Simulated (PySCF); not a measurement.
Gas-phase reaction: 2 GaCl2 + 4 H + N2 = 2 GaCl2NH2

Computed with PySCF and rigid-rotor harmonic-oscillator thermochemistry at 1 bar. † marks an energy on the PBE0/def2-TZVP geometry and frequencies. MP2 freezes the core. Open shells (unrestricted): GaCl2 (multiplicity 2), H (multiplicity 2); the rest are closed-shell singlets. Ga: all electrons, no relativistic terms. GaCl2, GaCl2NH2: computed as isolated molecules; such fragments, hydroxides, amides, oligomers or adducts are transient or little studied in the gas. MP2 isn't extrapolated to the basis-set limit; its ΔH°(298 K) is -1140.9 kJ in def2-SVP and -1216.6 kJ in def2-TZVPP. The harmonic model lacks anharmonicity and excited electronic states, which grow with temperature; levels with a mode under 35 cm⁻¹ are left out. Soft modes under 120 cm⁻¹ make the harmonic entropy rough for GaCl2, GaCl2NH2.

```csv
level,"ΔE electronic, kJ","ΔH°(298 K), kJ","ΔS°(298 K), J/K","ΔG°(800 K), kJ"
BLYP/def2-TZVP†,-1236,-1136,-558,-682
HF/def2-TZVP†,-1016,-916,-558,-462
M06-2X/def2-TZVP†,-1327,-1227,-558,-772
MP2/def2-SVP†,-1240,-1141,-558,-686
PBE0/def2-QZVP†,-1319,-1220,-558,-765
PBE0/def2-SVP†,-1306,-1207,-558,-752
```
ΔH° is lowest at M06-2X/def2-TZVP† and highest at HF/def2-TZVP†. No reference value is set beside these.
